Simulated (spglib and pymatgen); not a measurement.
Simulated powder pattern, Cu Kα, λ = 1.54184 Å (kinematic, ideal powder, no thermal factors, no anomalous dispersion; the 14 strongest lines at most, above 1 %, up to 2θ = 90°):

```tsv
2θ (°)	I/Imax (%)
7.46	15
22.57	12
32.09	91
32.35	100
32.40	93
39.81	29
45.94	20
46.09	28
46.86	27
57.33	36
57.43	38
57.92	33
67.83	16
85.82	12
```

To which candidate does the pattern belong?
A) Ba2Sm(CuO2)3, P4/mmm (No. 123), a = b = 3.9087 Å, c = 12.1601 Å, α = β = γ = 90.00°
B) Ba2SmCu3O7, Pmmm (No. 47), a = 3.8777 Å, b = 3.9391 Å, c = 11.8536 Å, α = β = γ = 90.00°
C) Ba2SmSbO6, Fm-3m (No. 225), a = b = c = 8.6233 Å, α = β = γ = 90.00°
D) Ba2CuTeO6, I4/m (No. 87), a = b = 5.5972 Å, c = 8.7385 Å, α = β = γ = 90.00°

B, Ba2SmCu3O7, Pmmm (No. 47), a = 3.8777 Å, b = 3.9391 Å, c = 11.8536 Å, α = β = γ = 90.00°

Other candidates: Ba2SmSbO6, DFT-relaxed, Materials Project mp-6037; Ba2Sm(CuO2)3, DFT-relaxed, Materials Project mp-622576; Ba2CuTeO6, DFT-relaxed, Materials Project mp-10335.

Coordinates from mp-21451 of the Materials Project (computed, not measured). By spglib and pymatgen, symprec 0.01 Å.
